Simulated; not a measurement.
Reaction: C3H8O (SMILES CC(C)O) + H+ → C3H9O+ (SMILES C(C)(C)[OH2+])
Each species at its own B3LYP-D3(BJ)/def2-TZVP minimum, one conformer.

Total energies in hartree. UHF or UKS for unpaired electrons; spin-orbit terms are left out. Cores are frozen in correlated methods. No relativity.

```csv
species,HF/cc-pVTZ,CCSD(T)/cc-pVTZ,HF/cc-pVQZ,CCSD(T)/cc-pVQZ,CCSD(T)/cc-pVDZ,CCSDT(Q)/cc-pVDZ
"1: C3H8O (propan-2-ol, SMILES CC(O)C)",-193.19479,-194.04098,-193.20884,-194.10209,-193.82752,-193.82962
2: C3H9O+ (SMILES CC(C)[OH2+]),-193.51794,-194.35774,-193.53140,-194.41658,-194.14856,-194.15070
```

Question: Work out the proton affinity (electronic), positive where energy is released in kcal/mol: take Hartree-Fock from cc-pVQZ, extrapolate the CCSD(T) correlation energy as X^-3 (X = 3, 4), and add CCSDT(Q) - CCSD(T) in cc-pVDZ. 1 hartree = 627.51 kcal/mol.

Answer: 
Species 1: correlation (64·(-0.89325) - 27·(-0.84619))/37 = -0.92759; step -0.00210; E1 = -193.20884 + (-0.92759) + (-0.00210) = -194.13853
H+ has no electrons: E = 0
Species 2: correlation (64·(-0.88518) - 27·(-0.83980))/37 = -0.91830; step -0.00214; E2 = -193.53140 + (-0.91830) + (-0.00214) = -194.45184
+1·E1 -1·E2 = 0.31331 hartree = 196.6 kcal/mol.
